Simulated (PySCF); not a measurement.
Gas-phase reaction: 2 AlH3.NH3 + 3 F2 ⇌ 2 AlF3.NH3 + 3 H2

Method: PySCF energies plus ideal-gas RRHO corrections (1 bar). † marks an energy on the PBE0/def2-TZVP geometry and frequencies. All species are closed-shell singlets. Adducts (AlH3.NH3, AlF3.NH3) have no counterpoise correction, and HF, PBE, BLYP, B3LYP and PBE0 lack dispersion. AlH3.NH3, AlF3.NH3: computed as isolated molecules; such fragments, hydroxides, amides, oligomers or adducts are transient or little studied in the gas. The harmonic model lacks anharmonicity and excited electronic states, which grow with temperature; levels with a mode under 35 cm⁻¹ are left out. Soft modes under 120 cm⁻¹ make the harmonic entropy rough for AlF3.NH3.

ΔH° and ΔS° at 298 K: BLYP/def2-TZVP† -2615 kJ, -53 J/K; HF/def2-TZVP† -2849 kJ, -53 J/K; M06-2X/def2-TZVP† -2832 kJ, -53 J/K; PBE/def2-TZVP† -2584 kJ, -53 J/K.

Problem. With the heat capacities included, give log10 K (1 bar) at 500, 1400, 1600, 2000, 2500 K from BLYP/def2-TZVP†, HF/def2-TZVP†, M06-2X/def2-TZVP†, PBE/def2-TZVP†.

Solution. 
```tsv
T (K)	BLYP/def2-TZVP†	HF/def2-TZVP†	M06-2X/def2-TZVP†	PBE/def2-TZVP†
500	270.6	295.1	293.4	267.4
1400	95.9	104.6	104.0	94.7
1600	83.7	91.4	90.8	82.7
2000	66.7	72.9	72.4	65.9
2500	53.1	58.0	57.7	52.5
```
